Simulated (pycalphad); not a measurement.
## Phase fractions of Mn-41.7Ti (at.%)

CALPHAD calculation (pycalphad, COST 507 light-alloy database (1999)), 1 atm. The data set is of 1999 and partly superseded. Phase fractions are per mole of atoms. Diffusion is slow at the low end, where real alloys seldom reach equilibrium.

```
T (°C)  LIQUID  LAVES_C14  BETA_TIMN  ALPHA_TIMN
------  ------  ---------  ---------  ----------
1327     1.000          -          -           -
1227         -      0.828      0.172           -
1127         -      0.739      0.261           -
1027         -      0.679      0.321           -
927          -      0.634      0.366           -
827          -      0.597      0.403           -
727          -      0.610          -       0.390
627          -      0.580          -       0.420
527          -      0.556          -       0.444
427          -      0.536          -       0.464
327          -      0.520          -       0.480
227          -      0.509          -       0.491
```

Database names, with the compositions (at.%) that they take in these runs: LAVES_C14: Mn 60-66 Ti 34-40; BETA_TIMN: Mn 52 Ti 48; ALPHA_TIMN: Mn 50 Ti 50.
